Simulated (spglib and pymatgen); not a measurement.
Space group P-6m2 (No. 187); a = b = 4.2722 Å, c = 4.2431 Å, α = β = 90.00°, γ = 120.00°

| atom | site | symmetry | x | y | z |
|---|---|---|---|---|---|
| Sm | 1a | -6m2 | 0.0000 | 0.0000 | 0.0000 |
| Al | 1d | -6m2 | 0.3333 | 0.6667 | 0.5000 |
| Ga | 1f | -6m2 | 0.6667 | 0.3333 | 0.5000 |

Problem. What layers does a cut along (101) meet, and what is the surface unit cell?

Solution. Surface mesh 4.272 Å × 6.021 Å, angle 110.8°, area 24.05 Å². The stacking repeats (up to a lateral shift) every 2.789 Å. Layers (atoms within 0.1 Å grouped), per mesh:

```tsv
layer	height (Å)	atoms	gap to next (Å)
1	0.00	Al	0.46
2	0.46	Sm	0.46
3	0.93	Ga	1.86
```

Structure: Materials Project mp-1219103, relaxed with DFT. Analysis: spglib and pymatgen, 0.01 Å.
